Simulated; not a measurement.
Subject: the energy of the reaction as written. Reaction: 2 V (bcc) + 3 H2O (gas) → cell A + 3 H2 (gas). The sign is products less reactants.

Cell A: a sheet of composition V2O3, 5 atoms, hexagonal cell of 6.17 Å (33.0 Å²), symmetry P6/mmm, 0.0 Å thick under 16 Å of vacuum, in-plane vectors relaxed; planes from bottom to top: V2O3, all atoms in one plane; a model cell; spin state with PBE: parallel moments, net moment 4.0 μB a cell, k-point mesh 6×6×1.
```
V2O3
1.0
    6.16885     0.00000     0.00000
   -3.08443     5.34238     0.00000
    0.00000     0.00000    16.00000
V O
2 3
Cartesian
  0.00000   3.56159   8.00000
  3.08443   1.78079   8.00000
  3.08443   0.00000   8.00000
 -1.54221   2.67119   8.00000
  1.54221   2.67119   8.00000
```

Reference: V (bcc, Im-3m), 1 atom in the cell; spin state with PBE: no moments, k-point mesh 28×28×28 on the run's own vectors. Conventional cell: a = b = c = 2.9986 Å, α = β = γ = 90.00°.

Reference: an isolated H2 molecule (singlet) in a box of 11 × 11 × 13 Å.

Reference: an isolated H2O molecule (singlet) in a box of 11 × 13 × 13 Å.

Plane-wave PAW calculations with the program, its default PAW set, cutoff 420 eV, 500 eV for r2SCAN. The structures are at rest with PBE; other levels are single points on them. Neutral cells; Fermi-Dirac smearing of at most 0.10 eV in the solids, energies taken to zero width. The lattices are those relaxed with PBE, so at other levels the solids can be strained, which adds to the spread. A dispersion term (D3(BJ), or D4 for r2SCAN) was computed beside these levels and is taken off wherever the name lacks it. Static lattices, no vibrational contributions. Cells are local rest points, mostly with their start's symmetry. No Hubbard U is applied. No search over spin orders was made beyond those shown. Cell A has symmetry P6/mmm and got no random move, so less symmetric positions, which may lie lower, weren't tried.

**Question.** What value does PBE give?

**Answer.** -1.46 eV, for 2 V (bcc) + 3 H2O (gas) → cell A + 3 H2 (gas).

**Question.** List the value at the remaining levels and say how far they part.

**Answer.** 
```
Method  value (eV)  less PBE
------  ----------  --------
r2SCAN       -2.39     -0.93
```

The levels span 0.93 eV, from r2SCAN (-2.39) to PBE (-1.46).
